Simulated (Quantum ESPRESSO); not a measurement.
# CsRb$_{2}$GaF$_{6}$: field gradients at the nuclei

```
CsGaRb2F6
1.0
    0.00000     4.72624     4.72624
    4.72624     0.00000     4.72624
    4.72624     4.72624     0.00000
Cs Rb Ga F
1 2 1 6
Direct
  0.50000   0.50000   0.50000
  0.75000   0.75000   0.75000
  0.25000   0.25000   0.25000
  0.00000   0.00000   0.00000
  0.79571   0.20429   0.20429
  0.20429   0.79571   0.79571
  0.20429   0.79571   0.20429
  0.79571   0.20429   0.79571
  0.20429   0.20429   0.79571
  0.79571   0.79571   0.20429
```
The geometry is a computed Materials Project entry, not a measured one. It is CsRb2GaF6 in Fm-3m; whether this form has been observed was not checked. Stability against distortions was not tested.

Computed: field gradients by PBE PAW (JTH datasets; density from pw.x of a modified build of Quantum ESPRESSO, gradients reconstructed from it by a script), 22.5 Ha, k-mesh 4×4×4 through Γ.

| site | site symmetry | Vzz (10²¹ V/m²) | η_Q | ∣C_Q∣ (MHz) |
|---|---|---|---|---|
| Cs (atom 1) | m-3m | 0 | – | 0 (¹³³Cs) |
| Rb (atoms 2, 3) | -43m | 0 | – | 0 (⁸⁵Rb) |
| Ga (atom 4) | m-3m | 0 | – | 0 (⁶⁹Ga) |
| F (atoms 5, 6, 7, 8, 9, 10) | 4mm | 8.03 | 0.00 | – |

Quadrupole moments taken as inputs (sizes, barn, from the tables of PySCF and pymatgen): ¹³³Cs 0.00343, ⁸⁵Rb 0.276, ⁶⁹Ga 0.171.

Convention: |Vzz| is the largest principal value, η_Q = (Vxx − Vyy)/Vzz, |C_Q| = |eQVzz/h|. Cores are frozen. Against all-electron runs on small test molecules, this scheme's |Vzz| missed by −6 to +4 % (−29 % in KF) on F. The structure is static (0 K, no zero-point motion).
